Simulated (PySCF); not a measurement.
C5H6O2, SMILES O([C@H]1OC=C1)C=C. Geometry optimised at ωB97X-D3(BJ)/def2-SVP. The structure was generated by enumeration; whether it is a known compound was not checked. The values are those of a single conformer.

Computed with ωB97X-D3(BJ)/def2-SVP run with PySCF.

Harmonic wavenumbers (cm⁻¹): 111, 170, 191, 311, 411, 575, 649, 718, 729, 886, 893, 943, 965, 974, 1008, 1011, 1067, 1109, 1204, 1235, 1288, 1350, 1366, 1415, 1435, 1680, 1746, 3099, 3198, 3236, 3256, 3304, 3328. Rotational constants (GHz): 7.402, 1.988, 1.673; symmetry number 1.

Task: Work out the zero-point energy and the ideal-gas rigid-rotor harmonic-oscillator thermochemistry at 298.15 K and 1 atm.

Result: ZPE = ½ Σ hcν = ½ × 44861 cm⁻¹ = 268.33 kJ/mol. H − E(el) = 287.60 kJ/mol. Entropy in J/(mol K): translation 165.94, rotation 112.85, vibration 53.26, total 332.04. G − E(el) = 188.60 kJ/mol. Cp = 104.46 J/(mol K). Modes under 150 cm⁻¹ make the vibrational entropy uncertain.
